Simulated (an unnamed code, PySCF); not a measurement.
Gas-phase reaction (SMILES): CCC(O)CC -> [CH2]CC(O)CC + H atom; the C-H bond at the site shown breaks (other sites are not compared here).

Structures are relaxed separately at B3LYP-D3(BJ)/def2-TZVP in the unnamed code, one conformer each, not searched for the lowest. Cores are frozen in the correlated levels unless marked. Open shells are spin-unrestricted. No spin-orbit coupling. No relativistic terms. CBS marks a two-point X^-3 extrapolation of the correlation energy; Hartree-Fock from the larger set. [CCSD(T)-MP2]/basis is that difference in the basis named. Thermal terms are rigid-rotor harmonic-oscillator values from B3LYP-D3(BJ) frequencies (PySCF) at 298.15 K and 1 atm. 1 Eh = 627.5095 kcal/mol. Atoms have translation alone. Electronic entropy comes from spin alone.

```
species       E, RI-MP2/CBS(cc-pVTZ,cc-pVQZ)+[CCSD(T)-MP2]/cc-pVTZ (unnamed code) (Eh)  E, r2SCAN-D4/def2-TZVPD (unnamed code + dftd4) (Eh)  H - E (Eh)  G - E (Eh)
------------  ------------------------------------------------------------------  ---------------------------------------------  ----------  ----------
CCC(O)CC                                                              -272.66575                                     -272.92633     0.17359     0.13275
[CH2]CC(O)CC                                                          -271.99102                                     -272.26187     0.15885     0.11702
H atom                                                                  -0.49995                                       -0.49993     0.00236    -0.01065
```

Task: Work out ΔE and ΔH, ΔG, ΔS and the equilibrium constant at 298.15 K at the first level, then ΔH at the second.

Result: 
1. ΔE = [(-271.99102) + (-0.49995)] - [(-272.66575)] = 0.17478 Eh = 109.7 kcal/mol at RI-MP2/CBS(cc-pVTZ,cc-pVQZ)+[CCSD(T)-MP2]/cc-pVTZ.
2. The terms H - E add up to -0.01238 Eh, so ΔH = (0.17478 + (-0.01238))×627.5095 = 101.9 kcal/mol.
3. The terms G - E add up to -0.02638 Eh, so ΔG = 93.1 kcal/mol, and ΔS = (-0.01238 - (-0.02638))×627509.5/298.15 = 29.5 cal/(mol K).
4. log10 K = -ΔG/(RT ln 10) = -68.2, with RT ln 10 = 1.3642 kcal/mol.
5. With ΔH and ΔS taken as constant, ΔG changes sign near ΔH/ΔS = 3450 K, a rough figure that leaves out heat capacities.
6. At r2SCAN-D4/def2-TZVPD the same steps give ΔE = 103.2 and ΔH = 95.5 kcal/mol, a shift of -6.4 from the first level.
7. These values are not checked against measurement here, since the tables used lack a sound gas-phase enthalpy of formation for at least one species.
